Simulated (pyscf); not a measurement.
H₂Si=SiH–PH₂, singlet

Gas-phase minimum from PySCF at ωB97X-D3(BJ)/def2-SVP, one conformer. H₂Si=SiH–PH₂ lies 26.2 kcal/mol over its isomer cyclic H₅PSi₂ (SMILES [SiH2]1[SiH2]P1), and others may lie lower still (electronic energy, ωB97M-D3(BJ)). 

SMILES: [SiH2]=[SiH]P
```xyz
8

Si     0.0040     0.5361    -1.1819
Si     0.4497    -0.2110     0.7470
P     -0.9752    -1.5088     1.8857
H     -1.3708     0.4537    -1.7337
H      0.9793     1.2907    -2.0063
H      1.8250    -0.1523     1.3034
H     -2.0508    -1.2412     0.9921
H     -1.3639    -0.5117     2.8269
```

Bonds (Å): Si1–Si2 2.116, Si1–H4 1.484, Si1–H5 1.483, Si2–P3 2.239, Si2–H6 1.485, P3–H7 1.424, P3–H8 1.425. Bond angles (°): Si2–Si1–H4 121.0, Si2–Si1–H5 123.2, H4–Si1–H5 115.5, Si1–Si2–P3 122.3, Si1–Si2–H6 121.5, P3–Si2–H6 115.0, Si2–P3–H7 93.0, Si2–P3–H8 96.0, H7–P3–H8 94.4.

Properties at ωB97X-D3(BJ)/def2-SVP:

```json
{
  "harmonic_wavenumbers_unscaled": "76, 116, 184, 374, 437, 486, 558, 646, 652, 714, 810, 922, 1101, 2282, 2288, 2305, 2440, 2460 cm⁻¹",
  "zero_point_energy": "26.9 kcal/mol",
  "rotational_symmetry_number": "1",
  "Entropy of this conformer at 298 K and 1 atm, rigid rotor and harmonic oscillator, modes under 100 cm⁻¹ raised to 100": "330.6 J/(mol K)",
  "dipole_moment": "0.76 D"
}
```

Single-point totals, which compare only within one level (frozen core for MP2 and CC):

| level | total energy (hartree) |
|---|---|
| ωB97X-D3(BJ)/def2-TZVP | -923.38429 |
| PBE/def2-TZVP | -922.84892 |
| r²SCAN/def2-TZVP | -923.22886 |
| B3LYP-D3(BJ)/def2-TZVP | -923.39011 |
| PBE0-D3(BJ)/def2-TZVP | -922.94173 |
| M06-2X/def2-TZVP | -923.23357 |
| ωB97M-D3(BJ)/def2-TZVP | -923.43256 |
| HF/def2-TZVPP | -921.47575 |
| MP2/def2-TZVPP | -921.87314 |
| CCSD/def2-TZVPP | -921.92896 |
| CCSD(T)/def2-TZVPP | -921.95112 |

Soft torsions are taken as harmonic, which can shift the entropy by several J/(mol K). The CCSD(T) − MP2 part came from the unnamed code, without density fitting, on the same reference.
